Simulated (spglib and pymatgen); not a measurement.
## BeCl₂ structure problem

A powder of BeCl2 is tetragonal.

Simulated powder pattern, Cu Kα, λ = 1.54184 Å (kinematic, ideal powder, no thermal factors, no anomalous dispersion; the 18 strongest lines at most, above 1 %, up to 2θ = 90°):

| 2θ (°) | I/Imax (%) |
|---|---|
| 15.08 | 22 |
| 23.42 | 30 |
| 27.51 | 12 |
| 30.43 | 100 |
| 30.85 | 6.7 |
| 32.57 | 18 |
| 32.97 | 9.4 |
| 33.99 | 20 |
| 36.07 | 6.6 |
| 38.75 | 13 |
| 40.21 | 15 |
| 41.90 | 5.0 |
| 49.31 | 8.5 |
| 52.31 | 7.1 |
| 52.67 | 11 |
| 53.61 | 6.5 |
| 64.55 | 5.8 |
| 67.07 | 7.1 |

Question: What lattice and cell parameters give these lines?

Answer: Centring I, a = b = 10.9959 Å, c = 17.9408 Å, α = β = γ = 90.00°. Lines: 15.08° (112), 23.42° (213), 27.51° (312), 30.43° (224), 30.85° (215), 32.57° (400), 32.97° (323), 33.99° (411), 36.07° (332), 38.75° (325), 40.21° (008), 41.90° (424), 49.31° (417), 52.31° (516), 52.67° (408), 53.61° (541), 64.55° (644), 67.07° (2 2 12). The structure behind the pattern has space group I4₁/acd, origin choice 1 (No. 142); the lines alone need not fix it.

Coordinates from mp-570974 of the Materials Project (computed, not measured). (spglib and pymatgen; tolerance 0.01 Å.)
